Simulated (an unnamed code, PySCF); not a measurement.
Gas-phase reaction (SMILES): CCC(=O)O + 5 [H][H] (H2) -> 3 C (CH4) + 2 O (H2O); energy of full hydrogenation.

Geometries: B3LYP-D3(BJ)/def2-TZVP minima from the unnamed code, one conformer each, not searched for the lowest. Valence correlation only, unless marked. Spin-orbit coupling is left out. Non-relativistic. CBS marks a two-point X^-3 extrapolation of the correlation energy; Hartree-Fock from the larger set. The bracket is a focal-point correction in the basis named. Thermal terms are rigid-rotor harmonic-oscillator values from B3LYP-D3(BJ) frequencies (PySCF) at 298.15 K and 1 atm. 1 Eh = 627.5095 kcal/mol.

```tsv
species	E, RI-MP2/CBS(aug-cc-pVTZ,aug-cc-pVQZ)+[CCSD(T)-MP2]/aug-cc-pVTZ (unnamed code) (Eh)	E, PBE-D3(BJ)/def2-TZVPD (unnamed code + dftd3) (Eh)	H - E (Eh)	G - E (Eh)
CCC(=O)O	-268.13408	-268.20673	0.09690	0.06095
[H][H] (H2)	-1.17524	-1.16598	0.01336	-0.00144
C (CH4)	-40.46129	-40.46420	0.04840	0.02728
O (H2O)	-76.37791	-76.38147	0.02495	0.00353
```

**Question.** Work out ΔE and ΔH, ΔG, ΔS and the equilibrium constant at 298.15 K at the first level, then ΔH at the second.

**Answer.** 
1. ΔE = [3×(-40.46129) + 2×(-76.37791)] - [(-268.13408) + 5×(-1.17524)] = -0.12941 Eh = -81.2 kcal/mol at RI-MP2/CBS(aug-cc-pVTZ,aug-cc-pVQZ)+[CCSD(T)-MP2]/aug-cc-pVTZ.
2. The terms H - E add up to 0.03140 Eh, so ΔH = (-0.12941 + (0.03140))×627.5095 = -61.5 kcal/mol.
3. The terms G - E add up to 0.03515 Eh, so ΔG = -59.1 kcal/mol, and ΔS = (0.03140 - (0.03515))×627509.5/298.15 = -7.9 cal/(mol K).
4. log10 K = -ΔG/(RT ln 10) = 43.3, with RT ln 10 = 1.3642 kcal/mol.
5. At PBE-D3(BJ)/def2-TZVPD the same steps give ΔE = -74.6 and ΔH = -54.9 kcal/mol, a shift of +6.6 from the first level.
6. Tabulated enthalpies of formation (CCC(=O)O -108.9 kcal/mol, CRC Handbook; [H][H] (H2) 0.0 kcal/mol, zero by definition; C (CH4) -17.8 kcal/mol, ATcT 1.112; O (H2O) -57.8 kcal/mol, ATcT 1.112) give ΔH = -60.1, so the errors are -1.4 and +5.2 kcal/mol; the tables hold anharmonic motion, scalar relativity, and any other conformers, which both levels lack, and core correlation, which the frozen-core level lacks. G2/97 and CRC values are older and not checked against later work.
